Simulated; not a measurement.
# Ga(1−x)B(x)As (zinc blende start): ordered cells across the composition range, part 2 of 2

Aim: how do volume, mixing energy and zone-centre response change with x in Ga(1−x)B(x)As (zinc blende start)?

DFT LDA, scalar-relativistic, plane waves, PAW; PAW set soft_1.

So far, highest mode at the zone centre of this cell (no LO-TO term) (cm⁻¹): step 4 (zone-centre modes of the member: x = 0) 269; step 7 (modes of this member: x = 1) 741. The relaxed cell has a = 3.613, c = 5.303 Å (conventional setting).

## 9. A member of the series: x = 0.5

The relaxation for x = 0.5 is finished with tight tolerances.

input.yaml

```yaml
crystal:
  lattice:
    - [5.1100814432, 0.0, 0.0]
    - [0.0, 5.1100814432, 0.0]
    - [0.0, 0.0, 5.3029699934]
  atoms:
    - { symbol: B, position: [0.0, 0.0, 0.0] }
    - { symbol: B, position: [0.5, 0.5, 0.0] }
    - { symbol: Ga, position: [0.5, 0.0, 0.5] }
    - { symbol: Ga, position: [0.0, 0.5, 0.5] }
    - { symbol: As, position: [0.25, 0.25, 0.2125382451] }
    - { symbol: As, position: [0.75, 0.75, 0.2125382451] }
    - { symbol: As, position: [0.75, 0.25, 0.7874617549] }
    - { symbol: As, position: [0.25, 0.75, 0.7874617549] }
kpoints:
  mp_grid: { grid: [6, 6, 6] }
hamiltonian:
  xc: lda
  pseudopotentials: { kind: paw, paw: { folder: soft_1 }, xc_functional: pbe }
scf:
  occupations: { method: fixed }
output:
  forces: true
  stress: true
  eigenvalues: true
relax:
  adjacent_minimum: "off"
  f_tol: 0.001
  max_steps: 60
  cell: { stress_tol: 0.01 }
```

Command:

```console
> dft run input.yaml --threads 4 --pin off --max-ram 16384MiB --backend cpu --events-out ev --progress --plain --runs-dir out
```

Run time: 34 s. Hardware: 4 threads of Arm Neoverse V1, shared host; peak memory 0.59 GiB; 2.2 min of CPU time.

Little changed from the start: no atom moved by 0.005 Å and no cell edge by 0.1 %.

The largest force component left is 0.098 meV/Å.

## 10. Zone-centre modes of the member: x = 0.5

The zone-centre modes follow for x = 0.5, with the response to a field. This cell is a multiple of the primitive cell of the parent lattice, whose zone-edge modes fold onto its centre.

input.yaml, the sections that differ from step 9:

```yaml
crystal:
  lattice:
    - [5.1094432823, 0.0, 0.0]
    - [0.0, 5.1094432823, 0.0]
    - [0.0, 0.0, 5.3038381412]
  atoms:
    - { symbol: B, position: [0.0, 0.0, 0.0] }
    - { symbol: B, position: [0.5, 0.5, 0.0] }
    - { symbol: Ga, position: [0.5, 0.0, 0.5] }
    - { symbol: Ga, position: [0.0, 0.5, 0.5] }
    - { symbol: As, position: [0.25, 0.25, 0.2125539924] }
    - { symbol: As, position: [0.75, 0.75, 0.2125539924] }
    - { symbol: As, position: [0.75, 0.25, 0.7874460076] }
    - { symbol: As, position: [0.25, 0.75, 0.7874460076] }
output:
  eigenvalues: true
phonons:
  method: dfpt
  dielectric: true
  rigid_motions: translations
# kpoints, hamiltonian, scf: as in step 9
# relax: removed
```

The job ended after 5.9 min (4 threads; peak memory 3.5 GiB; 23 min of CPU time).

Without the LO-TO term. Patterns of degenerate modes are one choice out of their space. Modes at Γ, with each element's share of the kinetic energy:

```tsv
mode	frequency (cm⁻¹)	B %	Ga %	As %
1	0.0	5	30	65
2	0.0	5	30	65
3	0.0	5	30	65
4	95.9	0	51	49
5	110.3	2	47	51
6	110.3	2	47	51
7	112.7	6	24	70
8	112.7	6	24	70
9	145.7	6	0	94
10	236.5	0	0	100
11	263.3	0	0	100
12	274.3	0	0	100
13	284.5	0	52	48
14	284.5	0	52	48
15	289.0	1	45	54
16	289.0	1	45	54
17	300.6	1	70	29
18	311.6	0	49	51
19	487.1	94	0	6
20	536.4	89	0	11
21	536.4	89	0	11
22	566.9	98	1	1
23	566.9	98	1	1
24	614.4	94	0	6
```

Displacements in mode 4 (95.9 cm⁻¹), the largest set to 1:
```
B1   0.00  0.00  0.00
B2   0.00  0.00  0.00
Ga3  0.00  0.00  1.00
Ga4  0.00  0.00 -1.00
As5  0.47 -0.47  0.00
As6 -0.47  0.47  0.00
As7  0.47  0.47  0.00
As8 -0.47 -0.47  0.00
```

Displacements in mode 17 (300.6 cm⁻¹), the largest set to 1:
```
B1   0.00  0.00 -0.31
B2   0.00  0.00 -0.31
Ga3  0.00  0.00  1.00
Ga4  0.00  0.00  1.00
As5  0.00  0.00 -0.44
As6  0.00  0.00 -0.44
As7  0.00  0.00 -0.44
As8  0.00  0.00 -0.44
```

Levels of the cell without the LO-TO term. Lines of the infrared spectrum (strongest = 100):

```tsv
position (cm⁻¹)	relative intensity
96	0.0
110	0.0
113	14
146	0.0
236	0.0
263	0.0
274	0.0
284	0.0
289	30
301	41
312	0.0
487	0.0
536	100
567	0.0
614	3.4
```

Without the field, and with the three translations set apart, the lowest mode of the cell is real, 95.9 cm⁻¹, and the highest lies at 614.4 cm⁻¹.

The log warns of the k mesh: “the force constants stand on the 6×6×6 k-mesh, whose period is 10.02 times the interband length at k = (0.0000, 0.0000, 0.0000), direct gap 0.290 eV, under 14: take them and everything formed from them as unconverged”. So the frequencies of this run count as unconverged too.

## 11. The series together

The members are set side by side, also those not shown above.

One ordering for each x; the mixing energy is counted from the straight line between the two end members. Cells along the composition range:

```tsv
x	space group	mixing energy (meV/atom)	volume (Å³/atom)	first cell vector (Å)	third cell vector (Å)	gap on mesh (eV)
0	F-43m	0	21.98	5.603	5.603	0.4921
0.25	P-43m	110.3	19.54	5.387	5.387	0.6346
0.5	P-4m2	184.2	17.31	5.109	5.304	0.2898
0.75	P-43m	174.4	15.27	4.962	4.962	0.4292
1	F-43m	0	13.24	4.732	4.732	1.111
```

Levels at the zone centre of the cell, translations apart; modes folded in from the zone edge are among them, so a column need not follow one mode; no LO-TO term but where the field is named. The axis is the Cartesian z axis of the cell. Zone-centre values along the composition range:

```tsv
x	lowest level (cm⁻¹)	highest level (cm⁻¹)	IR-weighted mean mode (cm⁻¹)	ε∞ along the axis	ε∞ across the axis, mean	ε0 along the axis	ε0 across the axis, mean	largest Born charge in size, a third of the trace (e)	top mode with the field, highest of q along x, y and z (cm⁻¹)
0	75.29	268.9	268.9	14.79	14.79	16.67	16.67	2.096	285.5
0.25	81.63	533.8	338.1	13.64	13.64	15.14	15.14	1.927	536
0.5	95.86	614.4	415.3	12.76	12.61	13.35	13.79	1.65	614.7
0.75	129.3	648.7	427.5	11.06	11.06	11.29	11.29	1.128	648.7
1	192.7	740.8	700	9.661	9.661	9.778	9.778	0.5386	740.8
```

## 12. What came out

* members: 5
* highest level (no LO-TO term), x = 0: 268.9 cm⁻¹
* highest level (no LO-TO term), x = 1: 740.8 cm⁻¹

In words: The volume departs from the straight line between the end members by at most -1.74 %, at x = 0.5. The mixing energy is largest in size at x = 0.5, +184.2 meV/atom, so these ordered cells lie above the separated end members at zero temperature. The gap on the mesh runs between 0.29 and 1.11 eV, at a semilocal level and read in the zone of the supercell. A cell of 8 atoms repeats one ordering, while a real alloy is disordered, so its lines broaden and gaps and mixing energies differ. With the field response the log warns that the k mesh is coarse for the force constants too, so the frequencies are to be taken as unconverged. These are harmonic frequencies at zero temperature: anharmonic shifts, linewidths and thermal expansion are left out. In at least one run the field response is not settled by the k meshes in reach, so its dielectric tensor, Born charges and longitudinal modes are rough. The PAW files were made for PBE; the program adapts parts of them to the functional of the run, but their partial waves stay those of PBE, an approximation that was not tested in this session.

[Logs are printed without paths, hosts, clocks, repeated set-up lines and the standing remarks that a program may print on its own settings, such as how far it seeks lower states.]

[Hosts, paths, dates, database ids (printed as entryN), source tags and the programs' standing remarks are cut or masked in the printed files.]
